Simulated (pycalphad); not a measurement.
Source of the numbers: pycalphad with the COST 507 light-alloy database (1999); pressure 1 atm. These are 1990s assessments: newer ones move some temperatures and phases. Phase fractions are per mole of atoms.

Question: Give the equilibrium state of Al-80.8Ta (wt.%) at 1100 K.

Answer: AL3TA2_L, fraction 0.903, with 81.7 Ta wt.%; AL3M_D022, fraction 0.097, with 69.1 Ta wt.%.

Question: Give the equilibrium state of Al-80.8Ta (wt.%) at 1700 K.

Answer: AL3TA2_H, fraction 0.903, with 81.7 Ta wt.%; AL3M_D022, fraction 0.097, with 69.1 Ta wt.%.

Database names, with the compositions (at.%) that they take in these runs: AL3TA2_H: Al 60 Ta 40; AL3M_D022: Al 75 Ta 25; AL3TA2_L: Al 60 Ta 40.
